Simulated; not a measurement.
Li (bcc), cell Li128, begun in the crystal structure [in the run: it stayed crystalline; mean temperature 443 K (target 420 K)]; MD at a mean temperature of 443 K and a mean pressure of 0.0 GPa, 1.5 ps sampled (in preparation the cell's shape was held), k-points: one point, (1/4, 1/4, 1/4), no spin polarisation or spin-orbit coupling.

Prepared at the same level. The single k-point off the zone centre breaks the cell's symmetry and adds a spurious shear stress. Nuclei are classical, so zero-point motion is missing. On the run's last frame a denser k-mesh moved the forces by 0.007 eV/Å rms, the static pressure by -0.01 GPa and the free energy by -1 meV/atom, which is about how far such values are converged. Warnings of the run: stress scf threshold loose, symmetry auto disabled.

Q: Estimate the coordination of Li (bonds up to Li-Li 4.22 Å); volume per atom that PBE returns for this input.

A: 
coordination of Li (bonds up to Li-Li 4.22 Å): 13.94 (14-fold 64 %, 13-fold 20 %, 15-fold 14 %)
volume per atom: 21.6 Å³
